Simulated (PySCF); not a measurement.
Gas-phase reaction: SnH2 + SnCl4 ⇌ 2 SnHCl + 2 Cl

Method: PySCF energies plus ideal-gas RRHO corrections (1 bar). † marks an energy on the PBE0/def2-TZVP geometry and frequencies. CCSD(T) freezes the core. Open shells (unrestricted): Cl (multiplicity 2, electronic degeneracy 6); the rest are closed-shell singlets. Spin-orbit splitting is ignored; it lowers the true energy and changes the entropy of Cl. Sn: scalar-relativistic def2 core potential, no spin-orbit coupling. SnH2, SnHCl: computed as isolated molecules; such fragments, hydroxides, amides, oligomers or adducts are transient or little studied in the gas. CCSD(T) isn't extrapolated to the basis-set limit; its ΔH°(298 K) is 499.1 kJ in def2-SVP and 526.7 kJ in def2-TZVPP. The harmonic model lacks anharmonicity and excited electronic states, which grow with temperature; levels with a mode under 35 cm⁻¹ are left out. Soft modes under 120 cm⁻¹ make the harmonic entropy rough for SnCl4.

ΔH° and ΔS° at 298 K: BLYP/def2-TZVP† 462 kJ, 287 J/K; CCSD(T)/def2-SVP† 499 kJ, 287 J/K; CCSD(T)/def2-TZVPP† 527 kJ, 287 J/K.

Q: With the heat capacities included, give log10 K (1 bar) at 800, 1200, 1400, 1800, 2500 K from BLYP/def2-TZVP†, CCSD(T)/def2-SVP†, CCSD(T)/def2-TZVPP†.

A: 
```json
[
 {"T (K)": "800", "BLYP/def2-TZVP†": "-15.3", "CCSD(T)/def2-SVP†": "-17.7", "CCSD(T)/def2-TZVPP†": "-19.5"},
 {"T (K)": "1200", "BLYP/def2-TZVP†": "-5.3", "CCSD(T)/def2-SVP†": "-7.0", "CCSD(T)/def2-TZVPP†": "-8.2"},
 {"T (K)": "1400", "BLYP/def2-TZVP†": "-2.5", "CCSD(T)/def2-SVP†": "-3.9", "CCSD(T)/def2-TZVPP†": "-4.9"},
 {"T (K)": "1800", "BLYP/def2-TZVP†": "1.2", "CCSD(T)/def2-SVP†": "0.2", "CCSD(T)/def2-TZVPP†": "-0.6"},
 {"T (K)": "2500", "BLYP/def2-TZVP†": "4.9", "CCSD(T)/def2-SVP†": "4.1", "CCSD(T)/def2-TZVPP†": "3.5"}
]
```
